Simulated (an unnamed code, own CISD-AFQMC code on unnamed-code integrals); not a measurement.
H4BN, SMILES `BN` (excited triplet) (charge 0, multiplicity 3). This triplet is an excited state, 4.53 eV above the relaxed singlet at the level composite: frozen-core CCSD(T) with HF/cc-pVQZ and the correlation energy extrapolated as X^-3 from cc-pVTZ and cc-pVQZ, plus CCSDT(Q) minus CCSD(T) in cc-pVDZ // B3LYP-D3(BJ)/def2-TZVP (unnamed code).

Cartesian coordinates (Å):
```xyz
6

B      0.6861     0.1210    -0.3283
N     -0.7307     0.0158    -0.0738
H      1.2955     0.8386     0.4758
H      1.3173    -0.9255    -0.1297
H     -1.1253    -0.2921     0.8113
H     -1.4429     0.2422    -0.7553
```
Charge 0, spin multiplicity 3.

Frozen-core energies in cc-pVDZ from the unnamed code at a geometry from B3LYP-D3(BJ)/def2-TZVP; the HF reference has <S^2> = 2.02 and the T1 diagnostic is 0.043.

| level | energy (Ha) |
|---|---|
| HF | -81.34605 |
| MP2 | -81.59083 |
| CCSD | -81.62881 |
| CCSD(T) | -81.63648 |

Task: Estimate the energies of CCSDT, phaseless AFQMC, CISD trial (own CISD-AFQMC code on the unnamed code integrals; ±0.27 mHa) and CCSDT(Q), and give each level's difference from CCSDT(Q).

Result: 
| level | energy (Ha) | difference from CCSDT(Q) (mHa) |
|---|---|---|
| MP2 | -81.59083 | 47.24 |
| CCSD | -81.62881 | 9.27 |
| CCSD(T) | -81.63648 | 1.60 |
| CCSDT | -81.63753 | 0.55 |
| phaseless AFQMC, CISD trial (own CISD-AFQMC code on the unnamed code integrals; ±0.27 mHa) | -81.63751 | 0.56 |
| CCSDT(Q) | -81.63807 | 0.00 |
